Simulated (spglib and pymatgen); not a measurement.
Space group R-3m, hexagonal axes (No. 166); a = 7.354 Å, b = 7.354 Å, c = 17.899 Å, α = 90.00°, β = 90.00°, γ = 120.00°

```json
[
 {"atom": "Sm", "site": "9d", "symmetry": ".2/m", "x": "0.5000", "y": "0.5000", "z": "0.5000"},
 {"atom": "Bi", "site": "3a", "symmetry": "-3m", "x": "0.0000", "y": "0.0000", "z": "0.0000"},
 {"atom": "Ru", "site": "3b", "symmetry": "-3m", "x": "0.0000", "y": "0.0000", "z": "0.5000"},
 {"atom": "Ru", "site": "9e", "symmetry": ".2/m", "x": "0.0000", "y": "0.5000", "z": "0.0000"},
 {"atom": "O", "site": "6c", "symmetry": "3m", "x": "0.0000", "y": "0.0000", "z": "0.1271"},
 {"atom": "O", "site": "18h", "symmetry": ".m", "x": "0.0578", "y": "0.5289", "z": "0.1108"},
 {"atom": "O", "site": "18h", "symmetry": ".m", "x": "0.3928", "y": "0.1964", "z": "0.0264"}
]
```

**Question.** Describe the stacking of atomic layers parallel to (100) and the surface mesh of an ideal cut.

**Answer.** Surface mesh 7.354 Å × 17.899 Å, angle 90.0°, area 131.62 Å². The stacking repeats (up to a lateral shift) every 2.123 Å. Layers (atoms within 0.1 Å grouped), per mesh:

| layer | height (Å) | atoms | formal charge | gap to next (Å) |
|---|---|---|---|---|
| 1 | 0.00 | O4 | -8 | 0.19 |
| 2 | 0.19 | Ru2 Sm2 | +14 | 0.19 |
| 3 | 0.38 | O4 | -8 | 0.50 |
| 4 | 0.88 | O2 | -4 | 0.37 |
| 5 | 1.25 | Ru2 Bi O2 Sm | +10 | 0.37 |
| 6 | 1.62 | O2 | -4 | 0.50 |

With formal charges Sm +3, Bi +3, Ru +4, O -2: every repeat unit of whole layers carries a dipole, Tasker type III (polar); the ideal cut needs charge compensation.

Structure: Materials Project mp-1219209, relaxed with DFT. (spglib and pymatgen; tolerance 0.01 Å.)
